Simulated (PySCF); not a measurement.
C2H4ClFSi2, SMILES [Si@H](C#C[SiH3])(F)Cl. Atoms are numbered in the order given.

```xyz
10

F      2.2902     0.7047     0.7748
Si     1.4063    -0.1536    -0.2926
Cl     1.4688    -2.1377     0.2661
C     -0.3198     0.4297    -0.2319
C     -1.4903     0.8284    -0.2161
Si    -3.2372     1.4189    -0.1820
H      2.0122     0.0112    -1.6428
H     -4.0410     0.6192    -1.1657
H     -3.2710     2.8719    -0.5572
H     -3.7896     1.2341     1.2012
```

Coordinates come from a PBE-D3(BJ)/def2-SVP optimisation. The structure was generated by enumeration; whether it is a known compound was not checked.

The numbers are results of PBE0/pcSseg-1 (PySCF), not measurements.

GIAO shieldings, no solvent; atoms alike by connectivity are averaged. δ = σ(ref) − σ: ¹⁹F against CFCl3 (σ = 167.2 ppm); ²⁹Si against TMS (σ = 352.7 ppm); ³⁵Cl against HCl (σ = 945.9 ppm); ¹³C against TMS (σ = 186.3 ppm); ¹H against TMS (σ = 31.56 ppm), references at their B3LYP-D3(BJ)/def2-TZVP geometries, non-relativistic (without spin–orbit terms, shifts of atoms bonded to Cl or Br come out too high).

Question: Estimate the chemical shifts. (Estimate from the structure and the level; the computed values follow.)

Answer: 
| nucleus | atoms | count | δ (ppm) |
|---|---|---|---|
| ¹⁹F | F1 | 1 | -152.3 |
| ²⁹Si | Si2 | 1 | -25.3 |
| ²⁹Si | Si6 | 1 | -92.2 |
| ³⁵Cl | Cl3 | 1 | 83.3 |
| ¹³C | C5 | 1 | 118.8 |
| ¹³C | C4 | 1 | 118.8 |
| ¹H | H7 | 1 | 5.73 |
| ¹H | H8, H9, H10 | 3 | 4.68 |
